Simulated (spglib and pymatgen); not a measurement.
Space group P6₃cm (No. 185); a = b = 6.0795 Å, c = 11.3809 Å, α = β = 90.00°, γ = 120.00°

```
atom  site  symmetry       x       y       z
----  ----  --------  ------  ------  ------
Er      4b       3..  0.3333  0.6667  0.2286
Er      2a       3.m  0.0000  0.0000  0.2735
Mn      6c       ..m  0.3335  0.3335  0.4979
O       4b       3..  0.3333  0.6667  0.0179
O       2a       3.m  0.0000  0.0000  0.4739
O       6c       ..m  0.3604  0.3604  0.3338
O       6c       ..m  0.3058  0.3058  0.6621
```

Q: List all atoms of the conventional cell.

A: 30 atoms, in fractional coordinates:

```tsv
atom	x	y	z
Er	0.3333	0.6667	0.2286
Er	0.3333	0.6667	0.7286
Er	0.6667	0.3333	0.2286
Er	0.6667	0.3333	0.7286
Er	0.0000	0.0000	0.2735
Er	0.0000	0.0000	0.7735
Mn	0.0000	0.3335	0.9979
Mn	0.0000	0.6665	0.4979
Mn	0.3335	0.0000	0.9979
Mn	0.3335	0.3335	0.4979
Mn	0.6665	0.0000	0.4979
Mn	0.6665	0.6665	0.9979
O	0.3333	0.6667	0.0179
O	0.3333	0.6667	0.5179
O	0.6667	0.3333	0.0179
O	0.6667	0.3333	0.5179
O	0.0000	0.0000	0.4739
O	0.0000	0.0000	0.9739
O	0.0000	0.3604	0.8338
O	0.0000	0.6396	0.3338
O	0.3604	0.0000	0.8338
O	0.3604	0.3604	0.3338
O	0.6396	0.0000	0.3338
O	0.6396	0.6396	0.8338
O	0.0000	0.3058	0.1621
O	0.0000	0.6942	0.6621
O	0.3058	0.0000	0.1621
O	0.3058	0.3058	0.6621
O	0.6942	0.0000	0.6621
O	0.6942	0.6942	0.1621
```

Structure: Materials Project mp-19217, relaxed with DFT. Worked out with spglib and pymatgen to 0.01 Å.
